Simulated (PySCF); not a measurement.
Gas-phase reaction: SnBr₄ + 2 Cl₂ → SnCl₄ + 2 Br₂

Method: PySCF energies plus ideal-gas RRHO corrections (1 bar). † marks an energy on the PBE0/def2-TZVP geometry and frequencies. MP2 and CCSD(T) freeze the core. All species are closed-shell singlets. Sn: scalar-relativistic def2 core potential, no spin-orbit coupling. Br: all electrons, no relativistic terms. MP2 isn't extrapolated to the basis-set limit; its ΔH°(298 K) is -113.5 kJ in def2-SVP and -99.0 kJ in def2-TZVPP. CCSD(T) isn't extrapolated to the basis-set limit. The harmonic model lacks anharmonicity and excited electronic states, which grow with temperature; levels with a mode under 35 cm⁻¹ are left out. Soft modes under 120 cm⁻¹ make the harmonic entropy rough for SnBr₄, SnCl₄.

ΔH° and ΔS° at 298 K: CCSD(T)/def2-SVP† -115 kJ, -2 J/K; M06-2X/def2-TZVP† -101 kJ, -2 J/K; MP2/def2-SVP† -114 kJ, -2 J/K.

Q: With the heat capacities included, give log10 K (1 bar) at 500, 1000, 1600, 1800, 2500 K from CCSD(T)/def2-SVP†, M06-2X/def2-TZVP†, MP2/def2-SVP†.

A: 
| T (K) | CCSD(T)/def2-SVP† | M06-2X/def2-TZVP† | MP2/def2-SVP† |
|---|---|---|---|
| 500 | 11.9 | 10.5 | 11.8 |
| 1000 | 5.9 | 5.2 | 5.8 |
| 1600 | 3.7 | 3.2 | 3.6 |
| 1800 | 3.2 | 2.8 | 3.2 |
| 2500 | 2.3 | 2.0 | 2.3 |
